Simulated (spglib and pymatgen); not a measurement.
# OsPbO₃: a form to analyse

```
CELL_PARAMETERS angstrom
      0.00000     5.16871     5.16871
      5.16871     0.00000     5.16871
      5.16871     5.16871     0.00000
ATOMIC_POSITIONS crystal
  Os 0.62500 0.62500 0.62500
  Os 0.12500 0.62500 0.62500
  Os 0.62500 0.62500 0.12500
  Os 0.62500 0.12500 0.62500
  Pb 0.12500 0.12500 0.12500
  Pb 0.62500 0.12500 0.12500
  Pb 0.12500 0.12500 0.62500
  Pb 0.12500 0.62500 0.12500
  O  0.94463 0.55537 0.55537
  O  0.30537 0.69463 0.30537
  O  0.55537 0.94463 0.94463
  O  0.69463 0.30537 0.69463
  O  0.55537 0.94463 0.55537
  O  0.30537 0.30537 0.69463
  O  0.94463 0.55537 0.94463
  O  0.69463 0.69463 0.30537
  O  0.55537 0.55537 0.94463
  O  0.69463 0.30537 0.30537
  O  0.94463 0.94463 0.55537
  O  0.30537 0.69463 0.69463
```

**Question.** Give the reciprocal lattice vectors (with 2π) and the volume of the Brillouin zone.

**Answer.** rows in 1/Å:
```
-0.6078   0.6078   0.6078
 0.6078  -0.6078   0.6078
 0.6078   0.6078  -0.6078
```

Zone volume 0.8982 Å⁻³.

**Question.** How many irreducible k-points remain of a Γ-centred 6×6×6 mesh, with time reversal?

**Answer.** 16 of 216.

Structure: Materials Project mp-680932, relaxed with DFT. By spglib and pymatgen, symprec 0.01 Å.
